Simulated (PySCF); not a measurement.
Gas-phase reaction: B2O3 + CO = 2 BO + CO2

Energies from PySCF (xtb for GFN2), thermal terms from the rigid-rotor harmonic-oscillator model, ideal gas at 1 bar. 'Table' is the NASA 1993 thermochemical table (part measured, part estimated). After a fit of one offset per element over all species, the range-separated, M06-2X, PBE0/def2-QZVP and CCSD(T)/def2-TZVPP enthalpies, where run, lie to one side of the table for BO (+18 kJ/mol): a fault of the table's entry, another state or a shared error of the levels is possible; this was not checked at source. † marks an energy on the PBE0/def2-TZVP geometry and frequencies; other levels use their own. MP2 and CCSD(T) freeze the core. Open shells (unrestricted): BO (multiplicity 2); the rest are closed-shell singlets. GFN2 has no spin-polarisation term. MP2 isn't extrapolated to the basis-set limit; its ΔH°(298 K) is 556.2 kJ in def2-SVP and 558.9 kJ in def2-TZVPP. CCSD(T) isn't extrapolated to the basis-set limit; its ΔH°(298 K) is 558.2 kJ in def2-SVP and 563.0 kJ in def2-TZVPP. The harmonic model lacks anharmonicity and excited electronic states, which grow with temperature; levels with a mode under 35 cm⁻¹ are left out. Soft modes under 120 cm⁻¹ make the harmonic entropy rough for B2O3. The table's entry may be an old estimate for B2O3, BO (not checked at source). Warning, point group unlike the PBE0 one: B2O3 (GFN2-xTB).

ΔH° and ΔS° at 298 K: table 553 kJ, 139 J/K; CCSD(T)/def2-TZVPP† 563 kJ, 138 J/K; GFN2-xTB 440 kJ, 137 J/K; HF/def2-TZVP† 510 kJ, 138 J/K; M06-2X/def2-TZVP† 576 kJ, 138 J/K; MP2/def2-SVP† 556 kJ, 138 J/K.

Task: With the heat capacities included, give log10 K at 600, 800, 1200, 1600, 2500 K for each.

Result: 
```json
[
 {"T (K)": "600", "table": "-40.9", "CCSD(T)/def2-TZVPP†": "-41.9", "GFN2-xTB": "-31.2", "HF/def2-TZVP†": "-37.3", "M06-2X/def2-TZVP†": "-43.0", "MP2/def2-SVP†": "-41.3"},
 {"T (K)": "800", "table": "-28.9", "CCSD(T)/def2-TZVPP†": "-29.6", "GFN2-xTB": "-21.7", "HF/def2-TZVP†": "-26.2", "M06-2X/def2-TZVP†": "-30.5", "MP2/def2-SVP†": "-29.2"},
 {"T (K)": "1200", "table": "-16.9", "CCSD(T)/def2-TZVPP†": "-17.5", "GFN2-xTB": "-12.3", "HF/def2-TZVP†": "-15.2", "M06-2X/def2-TZVP†": "-18.0", "MP2/def2-SVP†": "-17.2"},
 {"T (K)": "1600", "table": "-11.0", "CCSD(T)/def2-TZVPP†": "-11.4", "GFN2-xTB": "-7.7", "HF/def2-TZVP†": "-9.7", "M06-2X/def2-TZVP†": "-11.8", "MP2/def2-SVP†": "-11.2"},
 {"T (K)": "2500", "table": "-4.6", "CCSD(T)/def2-TZVPP†": "-4.9", "GFN2-xTB": "-2.7", "HF/def2-TZVP†": "-3.8", "M06-2X/def2-TZVP†": "-5.2", "MP2/def2-SVP†": "-4.8"}
]
```
Ten kJ in ΔG° is worth 0.87 decades in K at 600 K and 0.21 at 2500 K. Holding ΔH° and ΔS° at their 298 K values would give -4.3 (table), -4.6 (CCSD(T)/def2-TZVPP†), -2.0 (GFN2-xTB) at 2500 K.
